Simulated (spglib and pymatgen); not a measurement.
# K2NaCuF6 structure problem

Space group Fm-3m (No. 225); a = b = c = 8.3709 Å, α = β = γ = 90.00°

| atom | site | symmetry | x | y | z |
|---|---|---|---|---|---|
| K | 8c | -43m | 0.2500 | 0.2500 | 0.2500 |
| Na | 4b | m-3m | 0.5000 | 0.5000 | 0.5000 |
| Cu | 4a | m-3m | 0.0000 | 0.0000 | 0.0000 |
| F | 24e | 4m.m | 0.0000 | 0.0000 | 0.2305 |

Q: Which lines does a powder of this crystal give with Cu Kα radiation (λ = 1.54184 Å)?

A: Simulated powder pattern, Cu Kα, λ = 1.54184 Å (kinematic, ideal powder, no thermal factors, no anomalous dispersion; the 30 strongest lines at most, above 1 %, up to 2θ = 90°):

```json
[
 {"2θ (°)": "18.36", "I/Imax (%)": "43", "hkl": "(111)"},
 {"2θ (°)": "21.23", "I/Imax (%)": "18", "hkl": "(200)"},
 {"2θ (°)": "30.20", "I/Imax (%)": "100", "hkl": "(220)"},
 {"2θ (°)": "35.57", "I/Imax (%)": "11", "hkl": "(311)"},
 {"2θ (°)": "37.21", "I/Imax (%)": "20", "hkl": "(222)"},
 {"2θ (°)": "43.23", "I/Imax (%)": "76", "hkl": "(400)"},
 {"2θ (°)": "47.34", "I/Imax (%)": "1.5", "hkl": "(331)"},
 {"2θ (°)": "48.64", "I/Imax (%)": "6.5", "hkl": "(420)"},
 {"2θ (°)": "53.64", "I/Imax (%)": "34", "hkl": "(422)"},
 {"2θ (°)": "57.18", "I/Imax (%)": "8.7", "hkl": "(511)+(333)"},
 {"2θ (°)": "62.79", "I/Imax (%)": "40", "hkl": "(440)"},
 {"2θ (°)": "66.03", "I/Imax (%)": "6.4", "hkl": "(531)"},
 {"2θ (°)": "67.09", "I/Imax (%)": "2.5", "hkl": "(442)+(600)"},
 {"2θ (°)": "71.25", "I/Imax (%)": "16", "hkl": "(620)"},
 {"2θ (°)": "74.30", "I/Imax (%)": "1.2", "hkl": "(533)"},
 {"2θ (°)": "75.31", "I/Imax (%)": "3.0", "hkl": "(622)"},
 {"2θ (°)": "79.29", "I/Imax (%)": "12", "hkl": "(444)"},
 {"2θ (°)": "82.25", "I/Imax (%)": "4.1", "hkl": "(551)+(711)"},
 {"2θ (°)": "83.23", "I/Imax (%)": "1.2", "hkl": "(640)"},
 {"2θ (°)": "87.13", "I/Imax (%)": "18", "hkl": "(642)"}
]
```

Coordinates from mp-13797 of the Materials Project (computed, not measured). Worked out with spglib and pymatgen to 0.01 Å.
